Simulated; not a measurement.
# BeTe/MgS: band offsets and transmission through a thin layer

Is the second crystal in BeTe/MgS a barrier for electrons, for holes, or both? The lead is BeTe zinc blende(001) and the layer set into it MgS zinc blende(001), on a common net of side 4.002 Å (+0.0 % and -0.7 % against typed lattice constants near PBE's). Layer spacings come from each crystal relaxed along the normal on that net, and the joins take bond lengths estimated from both crystals. The first steps treat the bulk crystals alone. r2SCAN has lattice constants of its own, so the true strain differs.

Calculated with an electronic-structure code; r2SCAN DFT, plane waves, PAW files, in the first sound run; inputs show where later runs differ.

## (1) Set-up

Symmetry: I-4m2, No. 119, tetragonal system. Conventional cell: a = 4.002 Å, b = 4.002 Å, c = 5.728 Å, α = 90.00°, β = 90.00°, γ = 90.00°. Mg has 4 S at 2.46 Å nearest. Nearest to S lie 4 Mg at 2.46 Å. Farther neighbours and most contacts between anions are not listed.

## (2) Relaxing along the normal, strain -0.0071, crystal MgS zinc blende(001)

The crystal is held to the common net and relaxed along the normal.

input.yaml

```yaml
crystal:
  lattice:
    - [4.002, 0.0, 0.0]
    - [0.0, 4.002, 0.0]
    - [0.0, 0.0, 5.7282221264]
  atoms:
    - { symbol: Mg, position: [0.0, 0.0, 0.0] }
    - { symbol: S, position: [0.5, 0.0, 0.25] }
    - { symbol: Mg, position: [0.5, 0.5, 0.5] }
    - { symbol: S, position: [0.0, 0.5, 0.75] }
kpoints:
  mp_grid: { grid: [6, 6, 4] }
scf:
  occupations: { method: fixed }
  max_iter: 120
hamiltonian:
  xc: r2scan
output: {}
relax:
  f_tol: 0.01
  max_steps: 40
  cell: { fix: [a, b, angles] }
```

Started as:

```console
dft run input.yaml --threads 4 --pin off --max-ram 10240MiB --backend cpu --events-out ev --progress --plain --runs-dir out
```

Numbers of over 12 decimals in the logs are rounded to 6 here.

Log:

```text
Engine: dft, aarch64-unknown-linux-gnu
Pseudopotentials: kind: paw
Pseudopotential: Mg, paw, valence charge 10, recommended cutoff 500 eV (meta_gga), Mg.paw
Pseudopotential: S, paw, valence charge 6, recommended cutoff 500 eV (meta_gga), S.paw
Functional definition: r2SCAN
  parameter k0 = 0.174
  parameter k1 = 0.065
  parameter a1 = 4.9479
  exchange = r2scan_x(k0 = k0, k1 = k1, a1 = a1)
  correlation = r2scan_c
Crystal: 4 atoms, lattice volume = 91.743 Å³
Basis set: ecut = 500 eV, 2357 PW (Γ), exchange–correlation on 120×120×180 points (64 copies of the dense FFT grid, shifted against one another)
Bands: 20, of which v1, the nominal top of the filled ones, is band 16 counted from 1 (15 counted from 0)
Symmetry: 16 space group operations
Space group: I-4m2 (ITA 119), of the structure as read, at distance tolerance 4.5e-5 Å
k-points: 30 of 144 (time reversal used)
Non-local potential: Mg, projectors of the file, l = 0: 3, l = 1: 2, l = 2: 1
Non-local potential: S, projectors of the file, l = 0: 2, l = 1: 2, l = 2: 2
PAW form: soft (Blöchl's): semilocal exchange-correlation on the pseudo side does not see the compensation charge
PAW frozen core: Mg, regenerated for the run's functional (the file was generated under x = pbe(κ = 0.804, μ = 0.219515), c = pbe(β = 0.066725))
PAW frozen core: S, regenerated for the run's functional (the file was generated under x = pbe(κ = 0.804, μ = 0.219515), c = pbe(β = 0.066725))
PAW one-centre angular grid: Mg, 302 points (default); XC on 224 Gauss nodes
PAW one-centre angular grid: S, 302 points (default); XC on 160 Gauss nodes
Initial density: superposition of atomic densities (neutral atoms: chi_scale 0, normalization atom), corrected by the library's trained network
Initial wavefunctions: pseudopotential atomic-orbital guess
Functional: x = r2scan, c = r2scan; τ floored in thin density (d = 2e-4 eV/Å³)
SCF iter   1: F=—  HF=-5670.971704 eV  |F-HF|=—  |Δ(HF+E_count)|=         —  Δρ=6.04e-3  dr2=1.29e-2  dr2_τ=1.32e-2  ethr=1.77e-3  ⟨swp⟩=4.7  Hψ=2684  notcnv=0  defer=58
preconditioner: auto → Resta (q_TF=auto, 2.289 Å⁻¹)  ε∞=3.2  [insulator: Δε(μ)=4.042 eV  Ē_g=10.500 eV  n_scr=20 (ndim 8)  ℏωp=15.5 eV  f_vac=0.020  ε∞_Penn≈3.2]
SCF iter   2: F=—  HF=-5671.023284 eV  |F-HF|=—  |Δ(HF+E_count)|=   5.16e-2  Δρ=2.82e-3  dr2=4.47e-3  dr2_τ=1.18e-4  ethr=4.02e-5  ⟨swp⟩=3.0  Hψ=1440  notcnv=0  defer=60
SCF iter   3: F=—  HF=-5671.023583 eV  |F-HF|=—  |Δ(HF+E_count)|=   2.99e-4  Δρ=7.82e-4  dr2=5.41e-4  dr2_τ=1.31e-5  ethr=1.40e-5  ⟨swp⟩=3.0  Hψ=953  notcnv=0  defer=60
SCF iter   4: F=—  HF=-5671.023601 eV  |F-HF|=—  |Δ(HF+E_count)|=   1.77e-5  Δρ=9.70e-5  dr2=1.53e-5  dr2_τ=6.80e-7  ethr=1.69e-6  ⟨swp⟩=2.0  Hψ=660  notcnv=0  defer=60
SCF iter   5: F=—  HF=-5671.023601 eV  |F-HF|=—  |Δ(HF+E_count)|=   5.04e-7  Δρ=2.79e-5  dr2=8.53e-7  dr2_τ=6.59e-8  ethr=4.79e-8  ⟨swp⟩=2.0  Hψ=832  notcnv=0
SCF iter   6: F=-5671.023602 eV  HF=-5671.023602 eV  |F-HF|=2.17e-8  |Δ(HF+E_count)|=   2.38e-7  Δρ=5.45e-6  dr2=2.78e-8  dr2_τ=1.12e-9  ethr=3.13e-10  ⟨swp⟩=5.0  Hψ=2179  notcnv=0
SCF 1 converged in 6 iterations: F = -5671.023602 eV  dr2 = 2.78e-8
  greatest PAW one-centre occupation: 1.000 electrons in one spin orbital (limit 2), on the Mg atom at site 2 (counted from 0), in its partial waves of l = 0
relax step   1: F+E_penalty+E_count = -5671.02360156 eV  Δ(F+E_penalty+E_count) = +0.000e0 eV  max|allowed force component| = 1.036e-16 eV/Å  Δτ_max = 0.0000 Å  P = -0.636 GPa  Ω = 91.743 Å³  fix = [a, b, alpha, beta, gamma]  reactions: a -0.536, b -0.536 GPa  (6 SCF iters, dr2 threshold 1.00e-7 eV, accepted)
Crystal: 4 atoms, lattice volume = 91.085 Å³
Basis set: ecut = 500 eV, 2317 PW (Γ), exchange–correlation on 120×120×180 points (64 copies of the dense FFT grid, shifted against one another)
Initial density: handed on by an earlier stage of this run
Initial wavefunctions: those handed on with the density
iter 1 solved again at ethr=5.34e-7 eV; its pass at ethr=3.10e-3 eV (dr2=1.71e-4 eV) is discarded
SCF iter   1: F=—  HF=-5671.025566 eV  |F-HF|=—  |Δ(HF+E_count)|=         —  Δρ=3.72e-4  dr2=1.80e-4  dr2_τ=2.22e-4  ethr=5.34e-7  ⟨swp⟩=3.0  Hψ=3034  notcnv=0  defer=30
automatic band count: iteration 1 solves 19 bands in place of 20: the levels show a gap, and the empty bands left out lie too high to hold charge; the band table lists the bands solved (type scf.n_extra_bands for more)
preconditioner: auto → Resta (q_TF=auto, 2.292 Å⁻¹)  ε∞=3.3  [insulator: Δε(μ)=4.117 eV  Ē_g=10.183 eV  n_scr=20 (ndim 8)  ℏωp=15.6 eV  f_vac=0.022  ε∞_Penn≈3.3]
SCF iter   2: F=—  HF=-5671.026002 eV  |F-HF|=—  |Δ(HF+E_count)|=   4.35e-4  Δρ=2.34e-4  dr2=7.70e-5  dr2_τ=1.19e-6  ethr=5.34e-7  ⟨swp⟩=2.0  Hψ=870  notcnv=0  defer=30
SCF iter   3: F=—  HF=-5671.026016 eV  |F-HF|=—  |Δ(HF+E_count)|=   1.41e-5  Δρ=4.79e-5  dr2=2.06e-6  dr2_τ=7.34e-8  ethr=2.41e-7  ⟨swp⟩=2.0  Hψ=810  notcnv=0  defer=30
SCF iter   4: F=-5671.026020 eV  HF=-5671.026020 eV  |F-HF|=2.53e-7  |Δ(HF+E_count)|=   3.71e-6  Δρ=1.75e-5  dr2=2.49e-7  dr2_τ=1.09e-8  ethr=1.25e-9  ⟨swp⟩=4.9  Hψ=1999  notcnv=0
SCF 2 converged in 4 iterations: F = -5671.026020 eV  dr2 = 2.49e-7
relax step   2: F+E_penalty+E_count = -5671.02601984 eV  Δ(F+E_penalty+E_count) = -2.418e-3 eV  max|allowed force component| = 5.811e-17 eV/Å  Δτ_max = 0.0000 Å  P = -0.214 GPa  Ω = 91.085 Å³  energy of the carried Pulay correction = +9.709e-5 eV  fix = [a, b, alpha, beta, gamma]  reactions: a -0.175, b -0.175 GPa  (4 SCF iters, dr2 threshold 4.00e-7 eV, accepted)
Crystal: 4 atoms, lattice volume = 90.733 Å³
Basis set: ecut = 500 eV, 2301 PW (Γ), exchange–correlation on 120×120×180 points (64 copies of the dense FFT grid, shifted against one another)
iter 1 solved again at ethr=1.69e-7 eV; its pass at ethr=3.10e-3 eV (dr2=5.40e-5 eV) is discarded
SCF iter   1: F=—  HF=-5671.026262 eV  |F-HF|=—  |Δ(HF+E_count)|=         —  Δρ=2.06e-4  dr2=5.58e-5  dr2_τ=6.45e-5  ethr=1.69e-7  ⟨swp⟩=3.0  Hψ=3017  notcnv=0  defer=30
automatic band count: iteration 1 solves 19 bands in place of 20: the levels show a gap, and the empty bands left out lie too high to hold charge; the band table lists the bands solved (type scf.n_extra_bands for more)
preconditioner: auto → Resta (q_TF=auto, 2.293 Å⁻¹)  ε∞=3.3  [insulator: Δε(μ)=4.142 eV  Ē_g=10.197 eV  n_scr=20 (ndim 8)  ℏωp=15.6 eV  f_vac=0.022  ε∞_Penn≈3.3]
SCF iter   2: F=—  HF=-5671.026389 eV  |F-HF|=—  |Δ(HF+E_count)|=   1.27e-4  Δρ=1.30e-4  dr2=2.41e-5  dr2_τ=3.49e-7  ethr=1.69e-7  ⟨swp⟩=2.0  Hψ=870  notcnv=0  defer=30
SCF iter   3: F=—  HF=-5671.026394 eV  |F-HF|=—  |Δ(HF+E_count)|=   5.43e-6  Δρ=2.67e-5  dr2=6.36e-7  dr2_τ=2.37e-8  ethr=7.55e-8  ⟨swp⟩=2.0  Hψ=810  notcnv=0  defer=30
SCF iter   4: F=-5671.026396 eV  HF=-5671.026395 eV  |F-HF|=7.83e-8  |Δ(HF+E_count)|=   1.11e-6  Δρ=9.63e-6  dr2=7.31e-8  dr2_τ=3.67e-9  ethr=6.65e-10  ⟨swp⟩=4.5  Hψ=1917  notcnv=0
SCF 3 converged in 4 iterations: F = -5671.026396 eV  dr2 = 7.31e-8
relax step   3: F+E_penalty+E_count = -5671.02639555 eV  Δ(F+E_penalty+E_count) = -3.757e-4 eV  max|allowed force component| = 9.606e-17 eV/Å  Δτ_max = 0.0000 Å  P = +0.017 GPa  Ω = 90.733 Å³  energy of the carried Pulay correction = +1.496e-4 eV  fix = [a, b, alpha, beta, gamma]  reactions: a +0.026, b +0.026 GPa  (4 SCF iters, dr2 threshold 2.13e-7 eV, accepted)
Initial wavefunctions: pseudopotential atomic-orbital guess (no wavefunctions were taken with the density)
iter 1 solved again at ethr=1.05e-8 eV; its pass at ethr=3.10e-3 eV (dr2=3.35e-6 eV) is discarded
SCF iter   1: F=—  HF=-5671.026250 eV  |F-HF|=—  |Δ(HF+E_count)|=         —  Δρ=1.32e-5  dr2=7.96e-8  dr2_τ=5.63e-8  ethr=1.05e-8  ⟨swp⟩=3.3  Hψ=4355  notcnv=0  defer=60
preconditioner: auto → Resta (q_TF=auto, 2.293 Å⁻¹)  ε∞=3.2  [insulator: Δε(μ)=4.142 eV  Ē_g=10.530 eV  n_scr=20 (ndim 8)  ℏωp=15.6 eV  f_vac=0.023  ε∞_Penn≈3.2]
SCF iter   2: F=—  HF=-5671.026250 eV  |F-HF|=—  |Δ(HF+E_count)|=   1.34e-7  Δρ=7.53e-6  dr2=3.28e-8  dr2_τ=3.21e-9  ethr=2.49e-10  ⟨swp⟩=2.0  Hψ=772  notcnv=0  defer=60
SCF iter   3: F=—  HF=-5671.026250 eV  |F-HF|=—  |Δ(HF+E_count)|=   4.75e-8  Δρ=8.21e-7  dr2=6.81e-10  dr2_τ=3.17e-11  ethr=1.03e-10  ⟨swp⟩=2.0  Hψ=840  notcnv=0  defer=60
SCF iter   4: F=-5671.026250 eV  HF=-5671.026250 eV  |F-HF|=3.27e-11  |Δ(HF+E_count)|=  5.96e-10  Δρ=2.17e-7  dr2=2.95e-11  dr2_τ=6.97e-12  ethr=1.00e-12  ⟨swp⟩=3.0  Hψ=2520  notcnv=0
SCF 4 converged in 4 iterations: F = -5671.026250 eV  dr2 = 2.95e-11
relax step   4: F+E_penalty+E_count = -5671.02625001 eV  Δ(F+E_penalty+E_count) = +1.455e-4 eV  max|allowed force component| = 9.606e-17 eV/Å  Δτ_max = 0.0000 Å  P = +0.017 GPa  Ω = 90.733 Å³  fix = [a, b, alpha, beta, gamma]  reactions: a +0.026, b +0.026 GPa  stress off target by 8.42e-4 GPa on what of the cell is left free  SCF on the basis re-selected at this cell (its energy is not comparable with the rows above)  (4 SCF iters)
basis re-selected at this cell: Δ(F+E_penalty+E_count) = +1.455e-4 eV, ΔP = +0.000 GPa vs the last step (what re-selecting the basis moved, of the pressure what is left beyond the Pulay correction that the steps carried, after the strain that the cell walked since its last selection, with what the two solves' SCF thresholds leave and, on support functions, any second-order correction that the steps lacked; it is no m [...]
SCF converged after 4 iterations
Free energy (F): -5671.026250 eV
Harris-Foulkes:  -5671.026250 eV  (|F-HF|=3.27e-11)
Internal energy: -5671.026250 eV  (E = F + TS)
E sigma→0 (E₀):  -5671.026250 eV
Fermi energy:    2.839652 eV
--- Per-component energies (eV) ---
  E_band       = -775.076770
  E_kinetic    = 366.923131
  E_local      = -3769.657766  (includes V_loc(G=0)·N_el)
  E_nonlocal   = 247.436638
  E_hartree    = 1366.813775
  E_xc         = -239.923383
  E_vxc        = -270.738078  (∫ρ·V_xc dr)
  E_paw        = -1811.648450  (= ΣΔE_a)
  E_vpaw       = -96.892537  (= ΣTr[D̂ρ^β])
  E_aug_tail   = -0.000000  (compensation charges beyond the density's cutoff)
  E_vtau       = 14.224433  (kinetic-family band-sum trace: ∫τ·v_τ [+ j·A + Jᵃ·Aᵃ] dr)
  E_ewald      = -1830.698245
  E_core_change = -0.271950  (= ΣΔE_core)
  E_smearing   = -0.000000  (= −TS)
  E_closure    = -0.000000  (closes the sum)
  Σ components = -5671.026250   (vs F -5671.026250, Δ=0.00e0)
--- Forces (eV/Å), atoms counted from 1 ---
  atom   1  Mg    -0.00000000    -0.00000000     0.00000000
  atom   2  S      0.00000000     0.00000000    -0.00000000
  atom   3  Mg    -0.00000000    -0.00000000     0.00000000
  atom   4  S      0.00000000     0.00000000    -0.00000000
  max |Σ_I F_I| component: 2.54e-16 eV/Å
--- Stress (GPa, compression-positive) ---
        0.026213       0.000000       0.000000
        0.000000       0.026213       0.000000
        0.000000       0.000000      -0.000842
  P = ⅓ Tr σ = 0.0172 GPa (0.172 kbar)
--- Relaxed structure (3 steps of the walk, 3 accepted, 1 SCFs on fresh bases) ---
  F+E_penalty+E_count = -5671.02625001 eV   max|allowed force component| = 9.606e-17 eV/Å   (the final SCF, on the basis selected at the relaxed cell)
  cell:  # Å, volume = 90.7325 Å³
    - [4.002, 0, 0]
    - [0, 4.002, 0]
    - [0, 0, 5.665115]
  atoms:
    - { symbol: Mg, position: [0, 0, 0] }
    - { symbol: S, position: [0.5, 0, 0.25] }
    - { symbol: Mg, position: [0.5, 0.5, 0.5] }
    - { symbol: S, position: [0, 0.5, 0.750000] }
```

The job ended after 15 s (4 threads of Arm Neoverse N1, shared host; peak memory 0.49 GiB; 59 s of CPU time).

The steps of the relaxation:

```
step  energy less that of the first step (eV)  largest force component (eV/Å)  pressure (GPa)  volume (Å³)
   1                                   0.0000                          0.0000           -0.64        91.74
   2                                  -0.0024                          0.0000           -0.21        91.09
   3                                  -0.0028                          0.0000            0.02        90.73
  4*                                  -0.0026                          0.0000            0.02        90.73
```

Relaxation steps marked * repeat the geometry before them on a plane-wave basis chosen anew for their cell, so energy and pressure can jump there.

The run keeps the 16 symmetry operations that it works with, so distortions that break them were not tested.

```
     cell as run  before  after  change
           a (Å)   4.002  4.002  +0.0 %
           b (Å)   4.002  4.002  +0.0 %
           c (Å)   5.728  5.665  -1.1 %
volume (Å³/atom)   22.94  22.68  -1.1 %
```

Final coordinates:

```xyz
4
Lattice="4.0020 0.0000 0.0000 0.0000 4.0020 0.0000 0.0000 0.0000 5.6651" Properties=species:S:1:pos:R:3 pbc="T T T"
Mg    0.0000    0.0000    0.0000
S     2.0010    0.0000    1.4163
Mg    2.0010    2.0010    2.8326
S     0.0000    2.0010    4.2488
```

This step gave:

| Property | Result |
| --- | --- |
| free energy | -5671.0263 eV |
| Fermi energy | 2.840 eV |
| pressure | 0.01719 GPa |

The cell shrank by 1.1 % in volume.

## (3) The bulk crystal and its band edges, strain -0.0071, crystal MgS zinc blende(001)

The band edges of this cell are searched, off the mesh as well.

input.yaml: that of step 2 with these lines changed.

```diff
@@ -4,3 +4,3 @@
     - [0.0, 4.002, 0.0]
-    - [0.0, 0.0, 5.7282221264]
+    - [0.0, 0.0, 5.6651154875]
   atoms:
@@ -12,2 +12,3 @@
   mp_grid: { grid: [6, 6, 4] }
+  band_path: { path: [VBM, CBM], npoints: 24 }
 scf:
@@ -17,6 +18,7 @@
   xc: r2scan
-output: {}
-relax:
-  f_tol: 0.01
-  max_steps: 40
-  cell: { fix: [a, b, angles] }
+output:
+  eigenvalues: true
+checkpoint:
+  write: MgS.run
+  compress: false
+  write_wavefunctions: false
```

Log:

```text
[...]
Crystal: 4 atoms, lattice volume = 90.733 Å³
Basis set: ecut = 500 eV, 2301 PW (Γ), exchange–correlation on 120×120×180 points (64 copies of the dense FFT grid, shifted against one another)
Bands: 20, of which v1, the nominal top of the filled ones, is band 16 counted from 1 (15 counted from 0)
Symmetry: 16 space group operations
[...]
k-points: 30 of 144 (time reversal used)
[...]
SCF iter   1: F=—  HF=-5670.972960 eV  |F-HF|=—  |Δ(HF+E_count)|=         —  Δρ=6.06e-3  dr2=1.27e-2  dr2_τ=1.38e-2  ethr=1.77e-3  ⟨swp⟩=4.7  Hψ=2655  notcnv=0  defer=60
[...]
SCF iter   6: F=-5671.026250 eV  HF=-5671.026250 eV  |F-HF|=1.33e-8  |Δ(HF+E_count)|=   2.48e-7  Δρ=3.85e-6  dr2=1.51e-8  dr2_τ=5.44e-10  ethr=3.13e-10  ⟨swp⟩=5.4  Hψ=2224  notcnv=0
SCF 1 converged in 6 iterations: F = -5671.026250 eV  dr2 = 1.51e-8
[...]
NSCF: frozen V_eff on 40 k-points
[...]
SCF converged after 6 iterations
Free energy (F): -5671.026250 eV
[...]
Internal energy: -5671.026250 eV  (E = F + TS)
E sigma→0 (E₀):  -5671.026250 eV
Fermi energy:    2.839678 eV
[...]
--- Band table (eV; the first three rows and the last of 30) ---
  k-point 0: bands = [... 12 lower, 1.7963, 2.8371, 2.8397, 2.8397, 6.9814, 7.1586, 9.1039, 11.4199]
  k-point 1: bands = [... 12 lower, 1.9265, 2.1913, 2.6585, 2.6585, 7.6338, 7.8346, 9.3530, 10.8865]
  k-point 2: bands = [... 12 lower, 2.2677, 2.2677, 2.2677, 2.2677, 8.5555, 8.5555, 10.0128, 10.0128]
  k-point 29: bands = [... 12 lower, 0.9770, 0.9770, 1.5113, 1.5113, 8.8173, 8.8173, 11.5430, 11.5430]
```

Run time: 20 s. Hardware: 4 threads; peak memory 0.47 GiB; 77 s of CPU time.

The column dr2 measures how far the density is from self-consistency, as an energy; F and HF (Harris–Foulkes) agree once it is small.

Numbers from this step:

```yaml
gap_on_the_k_mesh: 4.142 eV
gap_on_path: 4.142 eV, by band count; negative where bands overlap
edge_places_on_path: 0, 0 1/A along the path
```

Levels at VBM (eV): -2.82, -1.04, -1.04, 0.00, 0.00, 0.00, 4.14, 4.32, 6.26.

The searched edges give 4.14 eV, as on the mesh.

(Continued in part 2 of 6.)

[Logs are printed without paths, hosts, clocks, repeated set-up lines and the standing remarks that a program may print on its own settings, such as how far it seeks lower states.]

[Hosts, paths, dates, database ids (printed as entryN), source tags and the programs' standing remarks are cut or masked in the printed files.]
